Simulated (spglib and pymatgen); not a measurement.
KPH2O4 in P2/c

Space group P2/c (No. 13); a = 7.543 Å, b = 7.368 Å, c = 10.309 Å, α = γ = 90.00°, β = 133.04°

```tsv
atom	site	symmetry	x	y	z
K	2f	2	0.5000	0.0327	0.7500
K	2e	2	0.0000	0.6619	0.2500
H	4g	1	0.2341	0.6281	0.0548
H	4g	1	0.3342	0.2773	0.3950
P	2f	2	0.5000	0.4258	0.2500
P	2e	2	0.0000	0.1071	0.2500
O	4g	1	0.4706	0.3201	0.1103
O	4g	1	0.2713	0.5592	0.1552
O	4g	1	0.2113	0.2479	0.4062
O	4g	1	0.0958	0.0038	0.1839
```

Problem. Do the factor-group analysis of the Γ-point phonons.

Solution. Point group 2/m, 32 atoms in the primitive cell, 96 modes. Γ = 22Ag + 26Bg + 22Au + 26Bu. Acoustic: Au + 2Bu. IR active: 21Au + 24Bu. Raman active: 22Ag + 26Bg. Silent: none. (Labels as in phonopy's character tables, standard setting.)

The structure is the DFT-relaxed one (GGA, GGA+U or r2SCAN) of Materials Project entry mp-699437. Worked out with spglib and pymatgen to 0.01 Å.
